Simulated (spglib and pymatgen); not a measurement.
Simulated powder pattern, Cu Kα1, λ = 1.54056 Å (kinematic, ideal powder, no thermal factors, no anomalous dispersion; the 14 strongest lines at most, above 1 %, up to 2θ = 90°):

```csv
2θ (°),I/Imax (%)
29.68,100
31.75,35
39.23,9.9
45.52,18
51.32,24
55.29,34
61.62,11
65.28,10
66.34,5.6
74.33,7.1
75.43,6.0
79.87,5.2
83.18,10
88.50,10
```

### Question
To which candidate does the pattern belong?
A. Li3NdSb2, P-3m1 (No. 164), a = b = 4.5932 Å, c = 7.3457 Å, α = β = 90.00°, γ = 120.00°
B. Nd2SbO2, I4/mmm (No. 139), a = b = 3.9819 Å, c = 13.7689 Å, α = β = γ = 90.00°
C. NdSbTe, P4/nmm, origin choice 1 (No. 129), a = b = 4.3426 Å, c = 9.5988 Å, α = β = γ = 90.00°
D. NdNiSb, P6₃/mmc (No. 194), a = b = 4.3403 Å, c = 8.3486 Å, α = β = 90.00°, γ = 120.00°

### Answer
B, Nd2SbO2, I4/mmm (No. 139), a = b = 3.9819 Å, c = 13.7689 Å, α = β = γ = 90.00°

Other candidates: NdSbTe, DFT-relaxed, Materials Project mp-1018814; NdNiSb, DFT-relaxed, Materials Project mp-1025087; Li3NdSb2, DFT-relaxed, Materials Project mp-1018769.

Coordinates from mp-1220313 of the Materials Project (computed, not measured). By spglib and pymatgen, symprec 0.01 Å.
